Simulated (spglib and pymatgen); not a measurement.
# HoIn3: one structure

Space group Pm-3m (No. 221); a = 4.602 Å, b = 4.602 Å, c = 4.602 Å, α = 90.00°, β = 90.00°, γ = 90.00°

| atom | site | symmetry | x | y | z |
|---|---|---|---|---|---|
| Ho | 1a | m-3m | 0.0000 | 0.0000 | 0.0000 |
| In | 3c | 4/mm.m | 0.0000 | 0.5000 | 0.5000 |

Problem. Which lines does a powder of this crystal give with Cu Kα radiation (λ = 1.54184 Å)?

Solution. Simulated powder pattern, Cu Kα, λ = 1.54184 Å (kinematic, ideal powder, no thermal factors, no anomalous dispersion; the 30 strongest lines at most, above 1 %, up to 2θ = 90°):

```csv
2θ (°),d (Å),I/Imax (%),hkl
19.29,4.602,2.2,(100)
27.41,3.254,2.0,(110)
33.73,2.657,100,(111)
39.15,2.301,50,(200)
43.99,2.058,1.3,(210)
48.45,1.879,1.0,(211)
56.56,1.627,33,(220)
67.50,1.388,39,(311)
70.94,1.329,11,(222)
84.14,1.151,5.3,(400)
```

Structure: Materials Project mp-21431, relaxed with DFT. Worked out with spglib and pymatgen to 0.01 Å.
